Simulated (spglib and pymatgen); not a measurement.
Space group I-43d (No. 220); a = b = c = 9.0801 Å, α = β = γ = 90.00°

```tsv
atom	site	symmetry	x	y	z
Er	16c	.3.	0.0723	0.0723	0.0723
Sb	12a	-4..	0.0000	0.2500	0.3750
```

**Question.** Decompose the zone-centre vibrations into irreducible representations and say which are IR or Raman active.

**Answer.** Point group -43m, 14 atoms in the primitive cell, 42 modes. Γ = A1 + 2A2 + 3E + 5T1 + 6T2. Acoustic: T2. IR active: 5T2. Raman active: A1 + 3E + 5T2. Silent: 2A2 + 5T1. (Labels as in phonopy's character tables, standard setting.)

**Question.** State what symmetry allows for the dielectric, piezoelectric and elastic tensors.

**Answer.** 
- Point group = -43m
- Centre of inversion = no
- Chiral (Sohncke) group = no
- Spontaneous polarisation = forbidden
- Dielectric tensor = 1 independent; non-zero ε11, ε22, ε33
- Piezoelectric tensor = 1 independent; non-zero d14, d25, d36
- Elastic tensor = 3 independent; non-zero C11, C12, C13, C22, C23, C33, C44, C55, C66

(Cartesian frame: a along x, b in the xy plane; Voigt indices.)

Structure: Materials Project mp-12052, relaxed with DFT. Worked out with spglib and pymatgen to 0.01 Å.
